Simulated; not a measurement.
# Habitual settings against a tight run: Sc2CO (P1, 4 atoms in the cell)

Self-consistent single point.

```
Sc2CO
1.0
    1.62139     0.93611     5.29006
   -1.62139     0.93611     5.29006
    0.00000    -1.87222     5.29006
Sc C O
2 1 1
Direct
  0.25753   0.24360   0.24099
  0.76006   0.74562   0.75473
  0.48291   0.51788   0.50460
  0.99949   0.99290   0.99968
```

Computed with PBEsol, PAW files made with PBE (plane waves).

Base settings: basis.ecutwfc = 30.9 Ry; kpoints.mp_grid.grid = 10 10 10; hamiltonian.xc = pbesol; hamiltonian.pseudopotentials = {kind: paw} (the program's default PAW files); scf.occupations.method = fermi_dirac; scf.occupations.width = 0.0073 Ry.

Tight run (finer mesh or higher cutoff; not a proven limit): basis.ecutwfc: 30.9 Ry → 43.4 Ry; kpoints.mp_grid.grid: 10 10 10 → 14 14 14; scf.convergence.dr2_threshold: default (1e-07 eV) → 1e-09 eV. It gave Fermi level (on the code's own zero) 11.92 eV; pressure -4.93 GPa; largest force (vector length) 0.777 eV/Å.

Quick runs, as changes from the base:
- A: the base itself
- B: basis.ecutwfc: 30.9 Ry → 15.4 Ry; kpoints.mp_grid.grid: 10 10 10 → 2 2 2
- C: kpoints.mp_grid.grid: 10 10 10 → 4 4 4; hamiltonian.xc: pbesol → lda; scf.occupations.method: fermi_dirac → gaussian; scf.occupations.width: 0.0073 Ry → 0.0147 Ry [LDA (PW92)]
- D: basis.ecutwfc: 30.9 Ry → 24.6 Ry; kpoints.mp_grid.grid: 10 10 10 → 2 2 2; scf.occupations.method: fermi_dirac → cold; scf.occupations.width: 0.0073 Ry → 0.0147 Ry; kpoints.mp_grid.shift: default → 0.5 0.5 0.5; scf.convergence.dr2_threshold: default (1e-07 eV) → 0.001 eV; width narrowed by the program to 0.0889 eV
- E: basis.ecutwfc: 30.9 Ry → 18.4 Ry; kpoints.mp_grid.grid: 10 10 10 → 3 3 3; scf.occupations.method: fermi_dirac → cold; scf.occupations.width: 0.0073 Ry → 0.0147 Ry; kpoints.mp_grid.shift: default → 0.5 0.5 0.5
- F: basis.ecutwfc: 30.9 Ry → 21.7 Ry; kpoints.mp_grid.grid: 10 10 10 → 4 4 4; scf.occupations.method: fermi_dirac → gaussian; scf.occupations.width: 0.0073 Ry → 0.0367 Ry; scf.convergence.dr2_threshold: default (1e-07 eV) → 0.001 eV

Energies are extrapolated to zero smearing width, which holds to low order in the width alone.

Dashes: energy of C, another energy zero.

† marks runs with another functional, U, potentials or spin treatment: their distance from the tight run is not a convergence error alone.

The count of work is k-points × plane waves × bands × iterations; it is no time. 

Pressures in the table are the program's without its Pulay estimate, at a fixed set of plane waves; the tight run's value above holds the estimate.

The starting cell comes from a database of computed structures (which also holds hypothetical and non-ambient phases and stackings), without a prior relaxation at this level. Its atoms were displaced at random from the sites of space group no. 166. In the base run, with a pressure of about -5 GPa the cell is away from its equilibrium volume at this level.

| run | energy less tight (meV/atom) | pressure less tight (GPa) | largest miss in a force vector (eV/Å) | count of work / tight |
|---|---|---|---|---|
| A | 1.4 | -0.19 | 0.005 | 0.18 |
| B | 1972.9 | -91.22 | 0.866 | 0.0010 |
| C† | – | -5.15 | 0.064 | 0.013 |
| D | 217.1 | -1.60 | 0.626 | 0.0012 |
| E | 655.5 | -37.07 | 0.432 | 0.0026 |
| F | 150.5 | -10.73 | 0.076 | 0.0064 |

Among the runs at the tight run's level, the energy misses run from 1.4 to 1972.9 meV/atom.

Keys are those of the program.
